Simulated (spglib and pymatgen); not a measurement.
Zr$_{4}$(B$_{5}$Ir$_{4}$)$_{3}$: a form to analyse

Space group P-1 (No. 2); a = 3.538 Å, b = 7.548 Å, c = 13.088 Å, α = 90.06°, β = 90.03°, γ = 90.01°

```tsv
atom	site	symmetry	x	y	z
Zr	2i	1	0.7486	0.5004	0.1690
Zr	2i	1	0.2534	0.0009	0.3356
B	1d	-1	0.5000	0.0000	0.0000
B	1h	-1	0.5000	0.5000	0.5000
B	1a	-1	0.0000	0.0000	0.0000
B	2i	1	0.2368	0.6735	0.2779
B	2i	1	0.2435	0.1740	0.7749
B	2i	1	0.2450	0.2493	0.2007
B	2i	1	0.7647	0.2524	0.3037
B	2i	1	0.2503	0.5764	0.0250
B	2i	1	0.2264	0.0795	0.5245
Ir	2i	1	0.2629	0.4096	0.3367
Ir	2i	1	0.7483	0.0904	0.1648
Ir	2i	1	0.2488	0.2921	0.0380
Ir	2i	1	0.7304	0.2099	0.4645
Ir	2i	1	0.2529	0.7989	0.1272
Ir	2i	1	0.2610	0.2995	0.6279
```

Task: List the spots of the zero-order Laue zone for the beam along [210].

Result: one of each Friedel pair, out to 0.86 1/Å (kinematic intensities, thin crystal, no double diffraction; above 0.5 % of the strongest):

| hkl | g (1/Å) | d (Å) | I (%) |
|---|---|---|---|
| 004 | 0.306 | 3.272 | 17 |
| 1 -2 0 | 0.387 | 2.582 | 58 |
| 1 -2 2 | 0.416 | 2.402 | 100 |
| 1 -2 -2 | 0.416 | 2.401 | 93 |
| 006 | 0.458 | 2.181 | 80 |
| 1 -2 4 | 0.493 | 2.027 | 4.8 |
| 1 -2 -4 | 0.493 | 2.026 | 29 |
| 1 -2 6 | 0.600 | 1.666 | 12 |
| 1 -2 -6 | 0.600 | 1.666 | 13 |
| 1 -2 8 | 0.724 | 1.382 | 24 |
| 1 -2 -8 | 0.724 | 1.382 | 25 |
| 0 0 10 | 0.764 | 1.309 | 16 |
| 2 -4 0 | 0.775 | 1.291 | 5.0 |
| 2 -4 2 | 0.790 | 1.267 | 32 |
| 2 -4 -2 | 0.790 | 1.266 | 17 |
| 1 -2 10 | 0.857 | 1.168 | 11 |

Structure: Materials Project mp-1215396, relaxed with DFT. Worked out with spglib and pymatgen to 0.01 Å.
